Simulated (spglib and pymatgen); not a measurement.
An unreduced description of a crystal follows.

```
Sm3Er
1.0
   -3.66901     6.35491     0.00000
    7.33802     0.00000    -5.84689
    0.00000     0.00000    -5.84689
Er Sm
2 6
Direct
  0.07669   0.12974   0.80357
  0.74335   0.46307   0.97024
  0.07168   0.62724   0.30607
  0.57919   0.62724   0.30607
  0.24085   0.96558   0.46773
  0.57919   0.13475   0.79856
  0.24085   0.45807   0.97524
  0.74836   0.96558   0.46773
```

Problem. Reduce this cell to its standard setting and name the space group.

Solution. Hexagonal, point group 6/mmm, Pearson symbol hP8; the primitive cell holds 8 atoms. Sites, in one of the equivalent choices of origin:

Space group P6₃/mmc (No. 194); a = b = 7.3380 Å, c = 5.8469 Å, α = β = 90.00°, γ = 120.00°

```csv
atom,site,symmetry,x,y,z
Sm,6h,mm2,0.1692,0.3383,0.2500
Er,2d,-6m2,0.6667,0.3333,0.2500
```

Coordinates from mp-979614 of the Materials Project (computed, not measured). (spglib and pymatgen; tolerance 0.01 Å.)
